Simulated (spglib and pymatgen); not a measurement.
## Pr3(Al3Os)4: a form to analyse

Here is the system:

```xyz
38
Lattice="8.8793 0.0000 0.0000 -4.4397 7.6897 0.0000 0.0000 0.0000 9.6862" Properties=species:S:1:pos:R:3 pbc="T T T"
Pr     2.5675     1.4823     7.2647
Pr     1.8722     6.2074     2.4216
Pr     0.0000     2.9647     2.4216
Pr     4.4397     4.7250     7.2647
Pr     6.3118     1.4823     7.2647
Pr    -1.8722     6.2074     2.4216
Al     4.4397     2.5632     4.8868
Al     0.0000     5.1265     4.7994
Al     0.0000     5.1265     0.0437
Al     4.4397     2.5632     9.6425
Al     2.1752     1.2558     0.7072
Al     2.2645     6.4339     8.9790
Al     0.0000     2.5117     5.5503
Al     4.4397     5.1780     4.1359
Al     6.7041     1.2558     0.7072
Al    -2.2645     6.4339     8.9790
Al     2.2645     6.4339     5.5503
Al     2.1752     1.2558     4.1359
Al     4.4397     5.1780     0.7072
Al     0.0000     2.5117     8.9790
Al    -2.2645     6.4339     5.5503
Al     6.7041     1.2558     4.1359
Al    -1.3829     4.3281     7.2647
Al     5.8225     3.3616     2.4216
Al     4.4397     0.9664     2.4216
Al     0.0000     6.7233     7.2647
Al     1.3829     4.3281     7.2647
Al     3.0568     3.3616     2.4216
Al     0.0000     0.0000     7.2647
Al     0.0000     0.0000     2.4216
Os    -2.2198     3.8449     4.8431
Os     4.4397     0.0000     0.0000
Os     2.2198     3.8449     4.8431
Os    -2.2198     3.8449     0.0000
Os     4.4397     0.0000     4.8431
Os     2.2198     3.8449     0.0000
Os     0.0000     0.0000     4.8431
Os     0.0000     0.0000     0.0000
```

Problem. Find the space group, the conventional cell and the occupied Wyckoff positions.

Solution. Hexagonal, point group 6/mmm, Pearson symbol hP38; the primitive cell holds 38 atoms. Sites, in one of the equivalent choices of origin:

Space group P6₃/mmc (No. 194); a = b = 8.8793 Å, c = 9.6862 Å, α = β = 90.00°, γ = 120.00°

```json
[
 {"atom": "Pr", "site": "6h", "symmetry": "mm2", "x": "0.1928", "y": "0.3855", "z": "0.2500"},
 {"atom": "Al", "site": "4f", "symmetry": "3m.", "x": "0.3333", "y": "0.6667", "z": "0.0045"},
 {"atom": "Al", "site": "12k", "symmetry": ".m.", "x": "0.3266", "y": "0.1633", "z": "0.0730"},
 {"atom": "Al", "site": "6h", "symmetry": "mm2", "x": "0.5628", "y": "0.1257", "z": "0.2500"},
 {"atom": "Al", "site": "2b", "symmetry": "-6m2", "x": "0.0000", "y": "0.0000", "z": "0.2500"},
 {"atom": "Os", "site": "6g", "symmetry": ".2/m.", "x": "0.5000", "y": "0.5000", "z": "0.5000"},
 {"atom": "Os", "site": "2a", "symmetry": "-3m.", "x": "0.0000", "y": "0.0000", "z": "0.0000"}
]
```

Coordinates from mp-1209374 of the Materials Project (computed, not measured). (spglib and pymatgen; tolerance 0.01 Å.)
